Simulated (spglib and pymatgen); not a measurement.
Space group R-3m, hexagonal axes (No. 166); a = b = 3.216 Å, c = 7.348 Å, α = β = 90.00°, γ = 120.00°

| atom | site | symmetry | x | y | z |
|---|---|---|---|---|---|
| Cd | 3a | -3m | 0.0000 | 0.0000 | 0.0000 |

In a 2×2×2 supercell of the conventional cell, repeated periodically, the Cd atom at (0.0000, 0.0000, 0.0000) of the first cell is removed; no atom relaxes.

Question: Which space group has the crystal after this change?

Answer: Trigonal, point group -3m (order 12, from 12), Pearson symbol hP23. (No energy is implied.) Sites in one of the equivalent settings:

Space group P-3m1 (No. 164); a = b = 6.4321 Å, c = 14.6957 Å, α = β = 90.00°, γ = 120.00°

| atom | site | symmetry | x | y | z |
|---|---|---|---|---|---|
| Cd | 1b | -3m. | 0.0000 | 0.0000 | 0.5000 |
| Cd | 3e | .2/m. | 0.0000 | 0.5000 | 0.0000 |
| Cd | 3f | .2/m. | 0.5000 | 0.5000 | 0.5000 |
| Cd | 6i | .m. | 0.3333 | 0.1667 | 0.1667 |
| Cd | 6i | .m. | 0.1667 | 0.3333 | 0.3333 |
| Cd | 2d | 3m. | 0.3333 | 0.6667 | 0.1667 |
| Cd | 2d | 3m. | 0.6667 | 0.3333 | 0.3333 |

The structure is the DFT-relaxed one (GGA, GGA+U or r2SCAN) of Materials Project entry mp-1183542. Analysis: spglib and pymatgen, 0.01 Å.
